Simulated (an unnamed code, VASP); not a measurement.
# Pb2C in two plane-wave programs

Aim: how closely do two programs agree when they are given the same cell, functional and k mesh? The cell is generated by rule, not measured, and may not be a known phase. The cell is taken from a series of runs on this material, whose earlier steps may have relaxed, scaled, displaced or heated it; both programs get it as it stands.

Method: plane waves, with VASP 6.6.1 beside it; PBEsol, in the unnamed code.

The structure was built from a prototype and need not be the compound's stable phase.

## (1) Starting point

It takes space group Pn-3m (No. 224, cubic). The conventional cell has a = 5.314 Å, b = 5.314 Å, c = 5.314 Å, α = 90.00°, β = 90.00°, γ = 90.00°. Nearest to C lie 4 Pb at 2.30 Å. Nearest to Pb lie 2 C at 2.30 Å. Farther neighbours are not listed.

Coordinates:

```cif
data_structure
_symmetry_space_group_name_H-M 'Pn-3m:1'
_symmetry_Int_Tables_number 224
_cell_length_a 5.3143
_cell_length_b 5.3143
_cell_length_c 5.3143
_cell_angle_alpha 90.000
_cell_angle_beta 90.000
_cell_angle_gamma 90.000
_cell_volume 150.09
loop_
_atom_site_label
_atom_site_type_symbol
_atom_site_symmetry_multiplicity
_atom_site_Wyckoff_symbol
_atom_site_fract_x
_atom_site_fract_y
_atom_site_fract_z
_atom_site_occupancy
C1 C 2 a 0.00000 0.00000 0.00000 1
Pb1 Pb 4 b 0.25000 0.25000 0.25000 1
```

## (2) VASP: relaxation of cell and atoms, PBEsol, pair 1

The relaxed volume is the usual yardstick between codes: in a stiff, nearly cubic crystal its relative difference is about their pressure difference at one cell divided by the bulk modulus.

Lines of VASP's logs that name or quote its potential files are left out.

Input file INCAR:

```
SYSTEM = Pb2C
PREC = Accurate
ENCUT = 600
EDIFF = 1E-07
NELM = 120
ISMEAR = 0
SIGMA = 0.1
LREAL = .FALSE.
ALGO = Normal
GGA = PS
NBANDS = 39
LORBIT = 11
LWAVE = .FALSE.
LCHARG = .FALSE.
ISIF = 3
IBRION = 2
NSW = 80
EDIFFG = -0.005
LASPH = .TRUE.
GGA_COMPAT = .FALSE.
NELMIN = 4
KPAR = 2
```

Input file POSCAR:

```
Pb2C
1.0
    5.3143040000      0.0000000000      0.0000000000
    0.0000000000      5.3143040000      0.0000000000
    0.0000000000      0.0000000000      5.3143040000
C Pb
2 4
Direct
    0.0000000000      0.0000000000      0.0000000000
    0.5000000000      0.5000000000      0.5000000000
    0.2500000000      0.2500000000      0.2500000000
    0.7500000000      0.7500000000      0.2500000000
    0.7500000000      0.2500000000      0.7500000000
    0.2500000000      0.7500000000      0.7500000000
```

Input file KPOINTS:

```
Automatic mesh
0
Gamma
6 6 6
0 0 0
```

PAW data sets: C and Pb_d (PBE family, release 64).

The run is started by

```console
mpirun -np 2 vasp_std
```

Numbers of over 12 decimals in the logs are rounded to 6 here.

Log:

```text
[banner, memory and clock lines left out]
running    2 mpi-ranks, on    1 nodes
 distrk:  each k-point on    1 cores,    2 groups
 distr:  one band on    1 cores,    1 groups

 POSCAR found type information on POSCAR C Pb
 POSCAR found :  2 types and       6 ions
|                                                                             |
|               ----> ADVICE to this user running VASP <----                  |
|                                                                             |
|     You enforced a specific xc type in the INCAR file but a different       |
|     [... a line on the potential file left out ...]
|     I HOPE YOU KNOW WHAT YOU ARE DOING!                                     |
|                                                                             |

 LDA part: xc-table for (Slater+PW92), standard interpolation
 POSCAR, INCAR and KPOINTS ok, starting setup
 FFT: planning ... GRIDC
 FFT: planning ... GRID_SOFT
 FFT: planning ... GRID
 WAVECAR not read
 entering main loop
       N       E                     dE             d eps       ncg     rms          rms(c)
DAV:   1     0.796352022993E+03    0.79635E+03   -0.33334E+04  1560   0.213E+03
DAV:   2     0.623343406555E+02   -0.73402E+03   -0.71683E+03  1574   0.542E+02
DAV:   3    -0.235402329561E+02   -0.85875E+02   -0.82963E+02  1978   0.221E+02
DAV:   4    -0.289859499433E+02   -0.54457E+01   -0.52658E+01  1958   0.540E+01
DAV:   5    -0.291353558460E+02   -0.14941E+00   -0.14926E+00  2054   0.933E+00    0.866E+00
DAV:   6    -0.266811735385E+02    0.24542E+01   -0.18083E+01  2306   0.223E+01    0.401E+00
DAV:   7    -0.263618513135E+02    0.31932E+00   -0.26097E+00  1812   0.710E+00    0.216E+00
DAV:   8    -0.263521027991E+02    0.97485E-02   -0.90476E-01  2221   0.338E+00    0.798E-01
DAV:   9    -0.263324184880E+02    0.19684E-01   -0.71180E-02  1923   0.174E+00    0.301E-01
DAV:  10    -0.263324924969E+02   -0.74009E-04   -0.10364E-02  1864   0.653E-01    0.177E-01
DAV:  11    -0.263318857654E+02    0.60673E-03   -0.35695E-03  2131   0.229E-01    0.228E-02
DAV:  12    -0.263319019976E+02   -0.16232E-04   -0.27987E-04  1898   0.879E-02    0.877E-03
DAV:  13    -0.263319012074E+02    0.79018E-06   -0.15335E-05  2189   0.221E-02    0.559E-03
DAV:  14    -0.263319001502E+02    0.10572E-05   -0.43354E-06  2161   0.189E-02    0.113E-03
DAV:  15    -0.263319002746E+02   -0.12434E-06   -0.37216E-07  1475   0.441E-03    0.884E-04
DAV:  16    -0.263319001760E+02    0.98587E-07   -0.61374E-08  1060   0.167E-03
   1 F= -.26331900E+02 E0= -.26320601E+02  d E =-.263319E+02
 curvature:   0.00 expect dE= 0.000E+00 dE for cont linesearch  0.000E+00
 trial: gam= 0.00000 g(F)=  0.186E-56 g(S)=  0.669E-04 ort = 0.000E+00 (trialstep = 0.100E+01)
 search vector abs. value=  0.669E-04
 bond charge predicted
       N       E                     dE             d eps       ncg     rms          rms(c)
DAV:   1    -0.263330644860E+02   -0.11642E-02   -0.35818E-02  1951   0.254E+00    0.174E-01
DAV:   2    -0.263320734487E+02    0.99104E-03   -0.22606E-03  1981   0.648E-01    0.620E-02
DAV:   3    -0.263319270033E+02    0.14645E-03   -0.60123E-04  2020   0.334E-01    0.576E-03
DAV:   4    -0.263319297784E+02   -0.27752E-05   -0.26245E-05  1757   0.296E-02    0.388E-03
DAV:   5    -0.263319313879E+02   -0.16094E-05   -0.34373E-06  1963   0.923E-03    0.257E-03
DAV:   6    -0.263319325639E+02   -0.11760E-05   -0.37455E-07  1465   0.352E-03    0.140E-03
DAV:   7    -0.263319337789E+02   -0.12150E-05   -0.40073E-07  1427   0.361E-03    0.314E-04
DAV:   8    -0.263319336524E+02    0.12652E-06   -0.57402E-08   971   0.327E-03    0.184E-04
DAV:   9    -0.263319335438E+02    0.10860E-06   -0.17507E-08   913   0.128E-03    0.716E-05
DAV:  10    -0.263319335502E+02   -0.64465E-08   -0.52999E-09   885   0.109E-03
   2 F= -.26331934E+02 E0= -.26320712E+02  d E =-.333742E-04
 trial-energy change:   -0.000033  1 .order   -0.000034   -0.000067   -0.000001
 step:   1.0160(harm=  1.0152)  dis= 0.00000  next Energy=   -26.331934 (dE=-0.334E-04)
 reached required accuracy - stopping structural energy minimisation
```

Hardware: 2 MPI ranks of Intel Xeon Platinum 8488C (Sapphire Rapids), shared host.

OUTCAR, selected parts (step 2):

```text
ion  position               nearest neighbor table
   1  0.000  0.000  0.000-   3 2.30   4 2.30   5 2.30   6 2.30
   2  0.500  0.500  0.500-   3 2.30   4 2.30   5 2.30   6 2.30
   3  0.250  0.250  0.250-   1 2.30   2 2.30   4 3.76   5 3.76   6 3.76   5 3.76   6 3.76   4 3.76
                             6 3.76   6 3.76   4 3.76   5 3.76   5 3.76   4 3.76
   4  0.750  0.750  0.250-   1 2.30   2 2.30   3 3.76   5 3.76   6 3.76   5 3.76   6 3.76   3 3.76
                             5 3.76   5 3.76   3 3.76   6 3.76   6 3.76   3 3.76
   5  0.750  0.250  0.750-   1 2.30   2 2.30   3 3.76   4 3.76   6 3.76   3 3.76   4 3.76   4 3.76
                             6 3.76   4 3.76   3 3.76   6 3.76   3 3.76   6 3.76
   6  0.250  0.750  0.750-   1 2.30   2 2.30   3 3.76   4 3.76   5 3.76   3 3.76   4 3.76   3 3.76
                             5 3.76   3 3.76   4 3.76   5 3.76   4 3.76   5 3.76

  LATTYP: Found a simple cubic cell.
 ALAT       =     5.3143040000

 Subroutine GETGRP returns: Found 48 space group operations
 (whereof 24 operations were pure point group operations)

The static configuration has the point symmetry T_d .
 The point group associated with its full space group is O_h .

 Found     20 irreducible k-points:

   k-points           NKPTS =     20   k-points in BZ     NKDIM =     20   number of bands    NBANDS=     39

   dimension x,y,z NGX =    42 NGY =   42 NGZ =   42
   dimension x,y,z NGXF=    84 NGYF=   84 NGZF=   84

   ENCUT  =  600.0 eV  44.10 Ry    6.64 a.u.  10.61 10.61 10.61*2*pi/ulx,y,z

   NELECT =      64.0000    total number of electrons

 k-points in reciprocal lattice and weights: Automatic mesh
   0.00000000  0.00000000  0.00000000       0.005
   0.16666667  0.00000000  0.00000000       0.028
   0.33333333  0.00000000  0.00000000       0.028
   0.50000000  0.00000000  0.00000000       0.014
   0.16666667  0.16666667  0.00000000       0.056
   0.33333333  0.16666667  0.00000000       0.111
   0.50000000  0.16666667  0.00000000       0.056
   0.33333333  0.33333333  0.00000000       0.056
   0.50000000  0.33333333  0.00000000       0.056
[...]
0.50000000  0.50000000  0.33333333       0.028
   0.50000000  0.50000000  0.50000000       0.005

 average (electrostatic) potential at core
       1 -50.0276       2 -50.0276       3 -91.2126       4 -91.2126       5 -91.2126
       6 -91.2126

 E-fermi :   5.8127

 k-point     1 :       0.0000    0.0000    0.0000
  band No.  band energies     occupation
    ...
     27       2.3647      2.00000
     28       2.3647      2.00000
     29       2.3647      2.00000
     30       3.2314      2.00000
     31       3.2314      2.00000
     32       7.2124      0.00000
     33       7.2124      0.00000
     34       7.2124      0.00000
     35       7.6255      0.00000
     36       7.6255      0.00000
    ...

 k-point     2 :       0.1667    0.0000    0.0000
  band No.  band energies     occupation
    ...
     27       2.3664      2.00000
     28       2.3664      2.00000
     29       3.2090      2.00000
     30       3.4102      2.00000
     31       3.7160      2.00000
     32       6.6553      0.00000
     33       6.6553      0.00000
     34       6.9987      0.00000
     35       7.0117      0.00000
     36       8.0293      0.00000
    ...

 k-point     3 :       0.3333    0.0000    0.0000
  band No.  band energies     occupation
    ...
     28       2.3596      2.00000
     29       3.9352      2.00000
     30       4.3710      2.00000
     31       4.9536      2.00000
     32       5.8503      0.59461
     33       6.2668      0.00000
     34       6.2668      0.00000
     35       6.3974      0.00000
     36       7.8280      0.00000
     37       7.8280      0.00000
    ...

  Total       -0.0007873     -0.0007873     -0.0007873      0.0000000     -0.0000000      0.0000000
  in kB       -0.0084156     -0.0084156     -0.0084156      0.0000000     -0.0000000      0.0000000
  external PRESSURE =      -0.0084156 kB  Pullay stress =       0.0000000 kB

  energy-cutoff  :      600.00
  volume of cell :      149.90
      direct lattice vectors                 reciprocal lattice vectors
     5.312054178  0.000000000 -0.000000000     0.188251092  0.000000000  0.000000000
    -0.000000000  5.312054178  0.000000000    -0.000000000  0.188251092  0.000000000
    -0.000000000 -0.000000000  5.312054178     0.000000000 -0.000000000  0.188251092

 POSITION                                       TOTAL-FORCE (eV/Angst)
 -----------------------------------------------------------------------------------
     -0.00000      5.31205      0.00000         0.000000     -0.000000      0.000000
      2.65603      2.65603      2.65603         0.000000     -0.000000      0.000000
      1.32801      1.32801      1.32801         0.000000     -0.000000      0.000000
      3.98404      3.98404      1.32801         0.000000      0.000000     -0.000000
      3.98404      1.32801      3.98404         0.000000      0.000000     -0.000000
      1.32801      3.98404      3.98404        -0.000000     -0.000000      0.000000
 -----------------------------------------------------------------------------------
    total drift:                                0.000000      0.000000     -0.000000

  FREE ENERGIE OF THE ION-ELECTRON SYSTEM (eV)
  ---------------------------------------------------
  free  energy   TOTEN  =       -26.3319335502 eV

  energy  without entropy=      -26.3094914010  energy(sigma->0) =      -26.32071248

 reached required accuracy - stopping structural energy minimisation

 total charge
# of ion       s       p       d       tot
------------------------------------------
    1        0.973   1.230   0.000   2.203
    2        0.973   1.230   0.000   2.203
    3        1.327   0.816   9.834  11.977
    4        1.327   0.816   9.834  11.977
    5        1.327   0.816   9.834  11.977
    6        1.327   0.816   9.834  11.977
--------------------------------------------------
tot          7.255   5.723  39.337  52.315

[... 3 further parts left out ...]
```

(Continued in part 2 of 3.)

[Lines on the potential files, build, host, timing and source positions are cut from VASP's logs without a mark.]

[Logs are printed without paths, hosts, clocks, repeated set-up lines and the standing remarks that a program may print on its own settings, such as how far it seeks lower states.]

[Hosts, paths, dates, database ids (printed as entryN), source tags and the programs' standing remarks are cut or masked in the printed files.]

[VASP runs that did not converge can be left out without a line of their own.]
